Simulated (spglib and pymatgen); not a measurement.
## Nd(BRu)2 structure problem

Space group Fddd, origin choice 1 (No. 70); a = 6.524 Å, b = 9.108 Å, c = 9.976 Å, α = 90.00°, β = 90.00°, γ = 90.00°

```tsv
atom	site	symmetry	x	y	z
Nd	8a	222	0.0000	0.0000	0.0000
B	16f	.2.	0.0000	0.3178	0.0000
Ru	16g	..2	0.0000	0.0000	0.3631
```

### Question
Which lines does a powder of this crystal give with Ag Kα radiation (λ = 0.560885 Å)?

### Answer
Simulated powder pattern, Ag Kα, λ = 0.560885 Å (kinematic, ideal powder, no thermal factors, no anomalous dispersion; the 30 strongest lines at most, above 1 %, up to 2θ = 30°):

| 2θ (°) | d (Å) | I/Imax (%) | hkl |
|---|---|---|---|
| 9.57 | 3.363 | 16 | (022) |
| 11.43 | 2.817 | 98 | (113) |
| 11.79 | 2.730 | 16 | (202) |
| 12.14 | 2.652 | 100 | (220) |
| 14.15 | 2.277 | 35 | (040) |
| 15.20 | 2.120 | 53 | (133) |
| 17.27 | 1.867 | 16 | (115) |
| 18.08 | 1.785 | 28 | (313) |
| 18.46 | 1.749 | 6.9 | (242) |
| 19.80 | 1.631 | 15 | (400) |
| 19.99 | 1.615 | 12 | (135) |
| 20.69 | 1.562 | 9.9 | (026) |
| 20.70 | 1.561 | 21 | (333) |
| 20.82 | 1.552 | 18 | (153) |
| 21.83 | 1.481 | 10 | (206) |
| 22.28 | 1.451 | 7.7 | (315) |
| 23.52 | 1.376 | 18 | (260)+(117) |
| 24.42 | 1.326 | 14 | (440) |
| 24.47 | 1.323 | 6.7 | (335) |
| 24.58 | 1.318 | 5.4 | (155) |
| 25.16 | 1.288 | 10 | (353) |
| 25.99 | 1.247 | 5.2 | (008) |
| 26.11 | 1.242 | 10 | (246) |
| 26.94 | 1.204 | 8.4 | (513) |
| 27.23 | 1.191 | 8.6 | (173) |
| 28.78 | 1.128 | 13 | (228) |
| 28.79 | 1.128 | 7.1 | (426) |
| 28.80 | 1.128 | 7.6 | (533) |
| 28.97 | 1.121 | 4.1 | (066) |
| 29.71 | 1.094 | 6.2 | (048) |

Structure: Materials Project mp-1079388, relaxed with DFT. Analysis: spglib and pymatgen, 0.01 Å.
